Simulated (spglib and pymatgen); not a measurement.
**La4(ErS2)11: a form to analyse**

```cif
data_Er22La8S44
_chemical_formula_sum 'La8 Er22 S44'
_space_group_name_H-M_alt 'C2/m'
_space_group_IT_number 12
_space_group_name_Hall '-C 2y'
_cell_length_a 39.25576
_cell_length_b 3.96613
_cell_length_c 11.36875
_cell_angle_alpha 90.000
_cell_angle_beta 91.397
_cell_angle_gamma 90.000
loop_
_atom_site_label
_atom_site_type_symbol
_atom_site_symmetry_multiplicity
_atom_site_Wyckoff_symbol
_atom_site_fract_x
_atom_site_fract_y
_atom_site_fract_z
_atom_site_occupancy
La1 La 4 i 0.10400 0.00000 0.01220 1
La2 La 4 i 0.36710 0.00000 0.34730 1
Er1 Er 4 i 0.29790 0.50000 0.05810 1
Er2 Er 4 i 0.46200 0.00000 0.27120 1
Er3 Er 4 i 0.15760 0.50000 0.30160 1
Er4 Er 4 i 0.26390 0.00000 0.35200 1
Er5 Er 4 i 0.06930 0.00000 0.36040 1
Er6 Er 2 a 0.00000 0.00000 0.00000 1
S1 S 4 i 0.08690 0.00000 0.75180 1
S2 S 4 i 0.18920 0.00000 0.69210 1
S3 S 4 i 0.28000 0.00000 0.59000 1
S4 S 4 i 0.44580 0.00000 0.49550 1
S5 S 4 i 0.13440 0.00000 0.45230 1
S6 S 4 i 0.09290 0.50000 0.21340 1
S7 S 4 i 0.45360 0.00000 0.03170 1
S8 S 4 i 0.35030 0.00000 0.09120 1
S9 S 4 i 0.16860 0.00000 0.15220 1
S10 S 4 i 0.00770 0.00000 0.23890 1
S11 S 4 i 0.25530 0.00000 0.11900 1
```

List the strongest reflections for Cu Kα radiation (λ = 1.54184 Å).

Simulated powder pattern, Cu Kα, λ = 1.54184 Å (kinematic, ideal powder, no thermal factors, no anomalous dispersion; the 30 strongest lines at most, above 1 %, up to 2θ = 90°):

```csv
2θ (°),d (Å),I/Imax (%),hkl
15.80,5.610,30,(601)
23.48,3.788,77,(003)
23.85,3.731,23,(-1 1 1)
24.17,3.682,100,(10 0 1)
24.78,3.592,24,(311)
24.99,3.563,14,(-4 0 3)
25.41,3.506,17,(403)
26.29,3.390,66,(-5 1 1)
27.30,3.267,47,(-10 0 2)
27.55,3.238,61,(112)+(710)
29.88,2.990,20,(512)
31.36,2.852,63,(-9 1 1)
31.94,2.802,17,(204)
33.30,2.691,16,(-3 1 3)
33.79,2.652,57,(11 1 0)
36.24,2.479,29,(-7 1 3)
39.61,2.275,14,(10 0 4)
41.34,2.184,22,(15 1 0)
41.75,2.164,14,(-6 0 5)
41.93,2.155,52,(11 1 3)
44.00,2.058,37,(-9 1 4)
45.63,1.988,14,(-10 0 5)
45.75,1.983,45,(020)
46.13,1.968,28,(115)
46.79,1.942,27,(-20 0 1)
48.01,1.895,13,(-17 1 2)
52.05,1.757,19,(023)
52.41,1.746,26,(10 2 1)
54.10,1.695,16,(-10 2 2)
67.52,1.387,18,(-20 2 1)
```

The structure is the DFT-relaxed one (GGA, GGA+U or r2SCAN) of Materials Project entry mp-1199854. Worked out with spglib and pymatgen to 0.01 Å.
